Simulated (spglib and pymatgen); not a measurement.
```
CELL_PARAMETERS angstrom
      2.46002     1.42029     4.49936
     -2.46002     1.42029     4.49936
      0.00000    -2.84058     4.49936
ATOMIC_POSITIONS crystal
  Li 0.50000 0.50000 0.50000
  Pt 0.00000 0.00000 0.00000
  F  0.24159 0.89948 0.61239
  F  0.75841 0.10052 0.38761
  F  0.89948 0.61239 0.24159
  F  0.10052 0.38761 0.75841
  F  0.61239 0.24159 0.89948
  F  0.38761 0.75841 0.10052
```

Problem. Compute the reciprocal basis b1, b2, b3 (a_i·b_j = 2π δ_ij).

Solution. rows in 1/Å:
```
 1.2771   0.7373   0.4655
-1.2771   0.7373   0.4655
 0.0000  -1.4746   0.4655
```

Zone volume 2.630 Å⁻³.

Problem. Reduce the Γ-centred 6×6×6 Monkhorst–Pack mesh by symmetry and time reversal: how many points are left?

Solution. 40 of 216.

Structure: Materials Project mp-1095099, relaxed with DFT. By spglib and pymatgen, symprec 0.01 Å.
